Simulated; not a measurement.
Potential energy surface of H2Al, doublet: symmetric bend, bond length relaxed. Scanned: H-Al-H angle. Other coordinates (Al-H bond length) were minimised at B3LYP/def2-TZVP.

Levels: UKS-PBE/cc-pVDZ = unnamed code with unrestricted PBE/cc-pVDZ; UKS-CAM-B3LYP/cc-pVDZ = unrestricted CAM-B3LYP/cc-pVDZ run with an electronic-structure code; FCI/cc-pVDZ = unnamed code with full CI/cc-pVDZ, frozen core.

Energies relative to the lowest point of each profile, in kcal/mol; the last columns give the error against full CI:

```
a / °   UKS-PBE/cc-pVDZ  UKS-CAM-B3LYP/cc-pVDZ  FCI/cc-pVDZ  UKS-PBE/cc-pVDZ − FCI/cc-pVDZ  UKS-CAM-B3LYP/cc-pVDZ − FCI/cc-pVDZ
------  ---------------  ---------------------  -----------  -----------------------------  -----------------------------------
172.06             18.3                   20.8         20.8                           -2.5                                  0.0
165.53             15.7                   17.5         17.3                           -1.5                                  0.2
157.88             11.9                   13.0         12.7                           -0.8                                  0.3
147.20              6.7                    7.3          7.0                           -0.3                                  0.3
138.80              3.5                    3.8          3.6                            0.0                                  0.2
132.36              1.7                    1.8          1.7                            0.0                                  0.1
122.52              0.2                    0.2          0.1                            0.0                                  0.0
117.99              0.0                    0.0          0.0                            0.0                                  0.0
106.52              1.2                    1.4          1.4                           -0.2                                 -0.1
101.37              2.6                    2.9          2.9                           -0.3                                 -0.1
93.25               6.0                    6.5          6.6                           -0.7                                 -0.1
84.66              11.2                   12.3         12.4                           -1.1                                 -0.1
76.68              17.9                   19.5         19.6                           -1.7                                 -0.1
66.41              29.3                   32.0         31.8                           -2.5                                  0.2
60                 38.0                   41.6         41.0                           -3.0                                  0.6
```

UKS-PBE/cc-pVDZ is furthest from FCI/cc-pVDZ at 60 (-3.0 kcal/mol, below); its mean absolute error over the points is 1.0 kcal/mol.

UKS-CAM-B3LYP/cc-pVDZ is furthest from FCI/cc-pVDZ at 60 (0.6 kcal/mol, above); its mean absolute error over the points is 0.2 kcal/mol.

The scan ran from 180.0 to 60.0; beyond the range shown the relaxed coordinates jump or full CI changes its symmetry label.
